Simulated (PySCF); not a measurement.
Gas-phase reaction: GeCl2 + I2 = GeI2 + Cl2

Computed with PySCF and rigid-rotor harmonic-oscillator thermochemistry at 1 bar. † marks an energy on the PBE0/def2-TZVP geometry and frequencies; other levels use their own. All species are closed-shell singlets. I: scalar-relativistic def2 core potential, no spin-orbit coupling. Ge: all electrons, no relativistic terms.

ωB97X-V/def2-TZVP† gives ΔH°(298 K) = 162 kJ.

**Question.** What do PBE0/def2-SVP†, PBE/def2-SVP, r2SCAN/def2-TZVP† give?

**Answer.** PBE0/def2-SVP†: 157 kJ; PBE/def2-SVP: 148 kJ; r2SCAN/def2-TZVP†: 151 kJ. For scale, ΔH°(298 K) is 162 kJ at this level, 159 kJ at ωB97M-V/def2-TZVP†, and runs from 119 to 173 kJ over the 18 levels computed.
